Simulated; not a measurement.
A self-consistent single point of VBi (F-43m, 2 atoms in the cell) with the unnamed code.

Level of theory: PBEsol, PAW files at level accurate made with PBE (plane waves; the unnamed code).

```
VBi
1.0
    0.00000     3.30092     3.30092
    3.30092     0.00000     3.30092
    3.30092     3.30092     0.00000
Bi V
1 1
Direct
  0.25000   0.25000   0.25000
  0.00000   0.00000   0.00000
```
Moments meant for the start (each program seeds them in its own way; μB, in the order of the atoms Bi V): 0.0 2.0.

Reference input (self-consistent single point, DFT, PBEsol, plane waves, default PAW files made with PBE): kpoints.mp_grid.grid = 11 11 11; hamiltonian.xc = pbesol; hamiltonian.pseudopotentials = {kind: paw} (the program's default PAW files); magnetization.spin_polarized = true; scf.occupations.method = fermi_dirac; scf.occupations.width = 0.05 eV. This run's input differs from it in these lines:

```diff
@@ -12,3 +12,3 @@
   xc: pbesol
-  pseudopotentials: { kind: paw }
+  pseudopotentials: { kind: paw, level: accurate }
 magnetization:
```

The program printed (abridged):

```
SCF iter   1: F=—  HF=-18800.678174 eV  |F-HF|=—  |Δ(HF+E_count)|=         —  Δρ=2.36e-2 (↑2.36e-2 ↓1.51e-2)  dr2=4.76e-1  dr2_m=1.48e-1  M=2.000 μB ∫|m|=2.532 μB  β_m=0.30  ethr=1.31e-3  ⟨swp⟩=1.0  Hψ=13144  notcnv=0
Mixer restart at iter 1: flushing history
all-band conjugate gradients solve this SCF's bands
preconditioner: auto → Kerker (q_TF=auto, 2.431 Å⁻¹)
spin=Collinear: Kerker preconditioning applied to the charge; magnetization (m = ρ↑ − ρ↓) channel mixes plain (no charge-response kernel on spin).
   [... lines left out ...]
SCF iter   9: F=—  HF=-18800.723088 eV  |F-HF|=—  |Δ(HF+E_count)|=   3.54e-6  Δρ=9.26e-6 (↑9.26e-6 ↓8.08e-6)  dr2=3.98e-7  dr2_m=5.35e-9  M=2.000 μB ∫|m|=2.707 μB  β_m=0.98  ethr=7.10e-9  ⟨swp⟩=2.0  Hψ=3071  notcnv=0
SCF iter  10: F=-18800.723088 eV  HF=-18800.723088 eV  |F-HF|=2.03e-8  |Δ(HF+E_count)|=   3.02e-7  Δρ=5.12e-6 (↑5.12e-6 ↓4.04e-6)  dr2=7.87e-8  dr2_m=7.37e-10  M=2.000 μB ∫|m|=2.707 μB  ethr=2.78e-10  ⟨swp⟩=3.1  Hψ=9432  notcnv=0
SCF 1 converged in 10 iterations: F = -18800.723088 eV  dr2 = 7.87e-8
Magnetization: 2.0000 μB (19.0000 up, 17.0000 down)
Absolute magnetization: 2.7133 μB (∫|ρ↑−ρ↓|, with the PAW one-centre terms)
Spin contamination: 0.1549 ħ² per cell (⟨S²⟩ above its minimum at these occupations)
Per-site moments (μB) at R_I (Å): [(-0.18498164619335034, 1.1792053803068245), (2.1539965788341955, 1.1792053803068245)]
Free energy (F): -18800.723088 eV
Internal energy: -18800.701134 eV  (E = F + TS)
E sigma→0 (E₀):  -18800.712111 eV
Entropy (-TS):   -0.021954 eV (-10.977 meV/atom)
Fermi energy:    6.780471 eV
--- Forces (eV/Å), atoms counted from 1 ---
  atom   1  Bi    -0.00000000     0.00000000    -0.00000000
  atom   2  V      0.00000000    -0.00000000    -0.00000000
--- Stress (GPa, compression-positive) ---
       -5.779859       0.000000      -0.000000
        0.000000      -5.779859       0.000000
       -0.000000       0.000000      -5.779859
  P = ⅓ Tr σ = -5.7799 GPa (-57.799 kbar)
  The stress holds the Pulay correction. Without it, at fixed plane waves, as pw.x and ABINIT print it: P = -5.7805 GPa
```

The run converged in 10 iterations. Against the reference run the pressure hardly changes (-5.81 to -5.78 GPa) and the size of the net moment stays at 1.00 μB/atom. The full log also holds: “WARN basis.ecutwfc = 930 eV, the default”.

The starting cell was generated: these elements placed on a structure prototype, without a prior relaxation; it need not be a known phase or ordering of this composition. Its lattice was rescaled by a random factor within 2.5 % of one. With one magnetic atom in the cell only a parallel order is possible. With a pressure of about -6 GPa the cell is away from its equilibrium volume at this level. The unnamed code's pressure includes its estimate of the finite-basis (Pulay) stress.

Keys are those of the unnamed code.
